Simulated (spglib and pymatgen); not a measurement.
Space group P6/mmm (No. 191); a = b = 4.9505 Å, c = 6.9780 Å, α = β = 90.00°, γ = 120.00°

```csv
atom,site,symmetry,x,y,z
Ce,1a,6/mmm,0.0000,0.0000,0.0000
Ce,1b,6/mmm,0.0000,0.0000,0.5000
Ni,2c,-6m2,0.3333,0.6667,0.0000
Ni,6i,2mm,0.5000,0.5000,0.2910
B,2d,-6m2,0.3333,0.6667,0.5000
```

Problem. How many optical modes are there at Γ, of which symmetry, and which show in IR and Raman spectra?

Solution. Point group 6/mmm, 12 atoms in the primitive cell, 36 modes. Γ = A1g + 3B1g + B2g + 2E1g + 3E2g + 5A2u + B1u + B2u + 6E1u + E2u. Acoustic: A2u + E1u. IR active: 4A2u + 5E1u. Raman active: A1g + 2E1g + 3E2g. Silent: 3B1g + B2g + B1u + B2u + E2u. (Labels as in phonopy's character tables, standard setting.)

Coordinates from mp-1095459 of the Materials Project (computed, not measured). By spglib and pymatgen, symprec 0.01 Å.
